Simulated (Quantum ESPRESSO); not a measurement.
Input and output of a self-consistent single point for RuSi (P1, 8 atoms in the cell) (Quantum ESPRESSO).

Method: RPBE, GBRV 1.5 ultrasoft (PBE) pseudopotentials (plane waves; Quantum ESPRESSO).

```
CELL_PARAMETERS angstrom
      4.70000     0.00000     0.00000
      0.00000     4.70000     0.00000
      0.00000     0.00000     4.70000
ATOMIC_POSITIONS crystal
  Si 0.15856 0.33216 0.65507
  Si 0.66083 0.15970 0.33890
  Si 0.84771 0.84125 0.83296
  Si 0.33804 0.66459 0.17162
  Ru 0.87362 0.62336 0.37257
  Ru 0.36440 0.87491 0.62566
  Ru 0.13196 0.12441 0.13138
  Ru 0.62487 0.37962 0.87184
```

Reference input (self-consistent single point, DFT, revPBE, plane waves, GBRV 1.5 ultrasoft (PBE) pseudopotentials): ecutwfc = 40 Ry; ecutrho = 320 Ry; occupations = smearing; smearing = fd; degauss = 0.00147 Ry; input_dft = revpbe; potentials = {Si: si_pbe_v1.uspp.F.UPF, Ru: ru_pbe_v1.2.uspp.F.UPF}; K_POINTS = automatic 3 3 3 0 0 0; conv_thr = 1e-11 Ry; mixing_beta = 0.3. This run's input differs from it in these lines:

```diff
@@ -17,3 +17,3 @@
  degauss = 0.00147,
- input_dft = 'revpbe',
+ input_dft = 'rpbe',
 /
```

Output (repeated stretches shortened):

```
     Self-consistent Calculation

     iteration #  1     ecut=    40.00 Ry     beta= 0.30

     negative rho (up, down):  3.054E-01 0.000E+00

     total energy              =    -814.57782177 Ry
     estimated scf accuracy    <       7.17968251 Ry

     iteration #  2     ecut=    40.00 Ry     beta= 0.30

     negative rho (up, down):  3.045E-01 0.000E+00

     total energy              =    -815.94655250 Ry
     estimated scf accuracy    <       0.36523726 Ry

     iteration #  3     ecut=    40.00 Ry     beta= 0.30

     negative rho (up, down):  3.042E-01 0.000E+00

     total energy              =    -815.93776129 Ry
     estimated scf accuracy    <       0.09815086 Ry

   [... 12 blocks of this kind left out ...]

     iteration # 16     ecut=    40.00 Ry     beta= 0.30

     negative rho (up, down):  3.034E-01 0.000E+00

     total energy              =    -815.94830390 Ry
     estimated scf accuracy    <          1.6E-11 Ry

     iteration # 17     ecut=    40.00 Ry     beta= 0.30

     negative rho (up, down):  3.034E-01 0.000E+00
     End of self-consistent calculation

     the Fermi energy is    18.5529 ev

!    total energy              =    -815.94830390 Ry
     estimated scf accuracy    <          4.2E-12 Ry
     smearing contrib. (-TS)   =      -0.00000137 Ry
     internal energy E=F+TS    =    -815.94830253 Ry

     convergence has been achieved in  17 iterations

     negative rho (up, down):  3.034E-01 0.000E+00

     Forces acting on atoms (cartesian axes, Ry/au):

     atom    1 type  1   force =     0.00597232    0.01027709    0.02093680
     atom    2 type  1   force =     0.00254686    0.00331579   -0.00830671
     atom    3 type  1   force =    -0.02326137   -0.00345864    0.00353316
     atom    4 type  1   force =     0.00845694   -0.01668934   -0.02478309
     atom    5 type  2   force =    -0.02490557    0.02319738   -0.01159290
   [... lines left out ...]
     Total force =     0.084973     Total SCF correction =     0.000004
   [... lines left out ...]

     negative rho (up, down):  3.034E-01 0.000E+00
          total   stress  (Ry/bohr**3)                   (kbar)     P=       89.20
   0.00048697  -0.00002565   0.00000749           71.64       -3.77        1.10
  -0.00002565   0.00064305   0.00002250           -3.77       94.60        3.31
   0.00000749   0.00002250   0.00068914            1.10        3.31      101.38

   JOB DONE.
```

The run converged in 17 iterations. Against the reference run the pressure goes from 8.23 to 8.92 GPa, the largest force moves little (1.203 to 1.207 eV/Å) and the gap on the mesh stays at 0.348 eV.

The starting cell has typed, rounded lattice constants, without a prior relaxation at this level. Its atoms were displaced at random from the sites of space group no. 198. With a pressure of about 9 GPa the cell is away from its equilibrium volume at this level. Forces in this geometry exceed 1 eV/Å.

Cost on one core of a shared machine: roughly 50 s.
